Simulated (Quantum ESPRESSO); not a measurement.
**Worked example: self-consistent single point of Zr (P6_3/mmc, 2 atoms in the cell) in Quantum ESPRESSO**

Level of theory: PBE, GBRV 1.5 ultrasoft (PBE) pseudopotentials (plane waves; Quantum ESPRESSO 7.5).

The input file:

```fortran
&control
  calculation = 'scf'
  outdir = './tmp'
  pseudo_dir = './'
  tprnfor = .true.
  tstress = .true.
/
&system
  ibrav = 0
  celldm(1) = 5.985364678
  nat = 2
  ntyp = 1
  ecutwfc = 40
  ecutrho = 320
  occupations = 'smearing'
  smearing = 'fd'
  degauss = 0.0036749
/
&electrons
  conv_thr = 1.0e-11
  mixing_beta = 0.7
/
ATOMIC_SPECIES
Zr    91.2240  zr_pbe_v1.uspp.F.UPF
CELL_PARAMETERS alat
   1.000000000     0.000000000     0.000000000
  -0.500000000     0.866025404     0.000000000
   0.000000000     0.000000000     1.596744016
ATOMIC_POSITIONS crystal
Zr    0.333333333    0.666666667    0.250000000
Zr    0.666666667    0.333333333    0.750000000
K_POINTS automatic
16 16 9  0 0 0
```

Output (repeated stretches shortened):

```
     Message from routine setup:
     using ibrav=0 with symmetry is DISCOURAGED, use correct ibrav instead
     G-vector sticks info
     --------------------
     sticks:   dense  smooth     PW     G-vecs:    dense   smooth      PW
     Sum         793     385    121                28519    10071    1785

     bravais-lattice index     =            0
     lattice parameter (alat)  =       5.9854  a.u.
     unit-cell volume          =     296.5089 (a.u.)^3
     number of atoms/cell      =            2
     number of atomic types    =            1
     number of electrons       =        24.00
     number of Kohn-Sham states=           16
     kinetic-energy cutoff     =      40.0000  Ry
     charge density cutoff     =     320.0000  Ry
     scf convergence threshold =      1.0E-11
     mixing beta               =       0.7000
     number of iterations used =            8  plain     mixing
     Exchange-correlation= SLA  PW   PBE  PBE
                           (   1   4   3   4   0   0   0)

     crystal axes: (cart. coord. in units of alat)
               a(1) = (   1.000000   0.000000   0.000000 )
               a(2) = (  -0.500000   0.866025   0.000000 )
               a(3) = (   0.000000   0.000000   1.596744 )

     reciprocal axes: (cart. coord. in units 2 pi/alat)
               b(1) = (  1.000000  0.577350 -0.000000 )
               b(2) = (  0.000000  1.154701  0.000000 )
               b(3) = (  0.000000 -0.000000  0.626274 )

     ./zr_pbe_v1.uspp.F.UPF
     Pseudo is Ultrasoft + core correction, Zval = 12.0
     Using radial grid of  887 points,  6 beta functions with:
     Q(r) pseudized with  6 coefficients,  rinner =    1.200   1.200   1.200
                                                       1.200   1.200

     atomic species   valence    mass     pseudopotential
     Zr               12.00    91.22400     Zr( 1.00)

     24 Sym. Ops., with inversion, found (12 have fractional translation)

   Cartesian axes

     site n.     atom                  positions (alat units)
         1        Zr     tau(   1) = (  -0.0000000   0.5773503   0.3991860  )
         2        Zr     tau(   2) = (   0.5000000   0.2886751   1.1975580  )

     number of k points=   150  Fermi-Dirac smearing, width (Ry)=  0.0037

     Number of k-points >= 100: set verbosity='high' to print them.

     Dense  grid:    28519 G-vectors     FFT dimensions: (  36,  36,  60)

     Smooth grid:    10071 G-vectors     FFT dimensions: (  25,  25,  40)

     Initial potential from superposition of free atoms

     starting charge      23.9957, renormalised to      24.0000

     negative rho (up, down):  1.242E-01 0.000E+00

     Self-consistent Calculation

     iteration #  1     ecut=    40.00 Ry     beta= 0.70
     Davidson diagonalization with overlap
     ethr =  1.00E-02,  avg # of iterations =  2.0

     Threshold (ethr) on eigenvalues was too large:
     Diagonalizing with lowered threshold

     Davidson diagonalization with overlap
     ethr =  1.19E-04,  avg # of iterations =  2.0

     negative rho (up, down):  1.254E-01 0.000E+00

     total energy              =    -198.29630792 Ry
     estimated scf accuracy    <       0.03342000 Ry

     iteration #  2     ecut=    40.00 Ry     beta= 0.70
     Davidson diagonalization with overlap
     ethr =  1.39E-04,  avg # of iterations =  2.0

     negative rho (up, down):  1.267E-01 0.000E+00

     total energy              =    -198.30228952 Ry
     estimated scf accuracy    <       0.00107544 Ry

     iteration #  3     ecut=    40.00 Ry     beta= 0.70
     Davidson diagonalization with overlap
     ethr =  4.48E-06,  avg # of iterations =  2.0

     negative rho (up, down):  1.270E-01 0.000E+00

     total energy              =    -198.30242354 Ry
     estimated scf accuracy    <       0.00005149 Ry

   [... 3 blocks of this kind left out ...]

     iteration #  7     ecut=    40.00 Ry     beta= 0.70
     Davidson diagonalization with overlap
     ethr =  8.24E-12,  avg # of iterations =  3.8

     negative rho (up, down):  1.269E-01 0.000E+00

     total energy              =    -198.30242880 Ry
     estimated scf accuracy    <          8.9E-11 Ry

     iteration #  8     ecut=    40.00 Ry     beta= 0.70
     Davidson diagonalization with overlap
     ethr =  3.71E-13,  avg # of iterations =  3.4

     negative rho (up, down):  1.269E-01 0.000E+00

     End of self-consistent calculation

     Number of k-points >= 100: set verbosity='high' to print the bands.

     the Fermi energy is    15.1352 ev

!    total energy              =    -198.30242880 Ry
     estimated scf accuracy    <          8.7E-12 Ry
     smearing contrib. (-TS)   =      -0.00116321 Ry
     internal energy E=F+TS    =    -198.30126559 Ry

     The total energy is F=E-TS. E is the sum of the following terms:
     one-electron contribution =     -31.54200420 Ry
     hartree contribution      =      26.03852170 Ry
     xc contribution           =     -35.64889761 Ry
     ewald contribution        =    -157.14888547 Ry

     convergence has been achieved in   8 iterations

     negative rho (up, down):  1.269E-01 0.000E+00

     Forces acting on atoms (cartesian axes, Ry/au):

     atom    1 type  1   force =     0.00000000    0.00000000    0.00000000
     atom    2 type  1   force =     0.00000000    0.00000000    0.00000000

     Total force =     0.000000     Total SCF correction =     0.000000

     negative rho (up, down):  1.269E-01 0.000E+00
          total   stress  (Ry/bohr**3)                   (kbar)     P=       65.27
   0.00042624   0.00000000   0.00000000           62.70        0.00        0.00
   0.00000000   0.00042624   0.00000000            0.00       62.70        0.00
   0.00000000  -0.00000000   0.00047869            0.00       -0.00       70.42

   JOB DONE.
```

The run converged in 8 iterations.

The starting cell comes from a database of computed structures (which also holds hypothetical and non-ambient phases and stackings), without a prior relaxation at this level. Its lattice was rescaled by a random factor within 2.5 % of one. With a pressure of about 7 GPa the cell is away from its equilibrium volume at this level.

Cost on one core of a shared machine: roughly 50 s.
